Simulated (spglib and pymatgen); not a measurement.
**Y$_{2}$In: one structure**

Y2In: hexagonal, a = 5.3942 Å, b = 5.3942 Å, c = 6.7704 Å, α = 90.00°, β = 90.00°, γ = 120.00°.

Give the spacings of the planes (012) and (-1 1 2) and the angle between them.

d(012) = 2.741 Å, d(-1 1 2) = 2.741 Å, angle between normals 34.1°; both lie in the zone [0 -2 1].

Give the spacings of the planes (310) and (3 -1 2) and the angle between them.

d(310) = 1.296 Å, d(3 -1 2) = 1.566 Å, angle between normals 42.0°; both lie in the zone [1 -3 -3].

Compute d for (1 0 -1) and (012) and their interplanar angle.

d(1 0 -1) = 3.845 Å, d(012) = 2.741 Å, angle between normals 102.6°; both lie in the zone [1 -2 1].

The structure is the DFT-relaxed one (GGA, GGA+U or r2SCAN) of Materials Project entry mp-21294. Worked out with spglib and pymatgen to 0.01 Å.
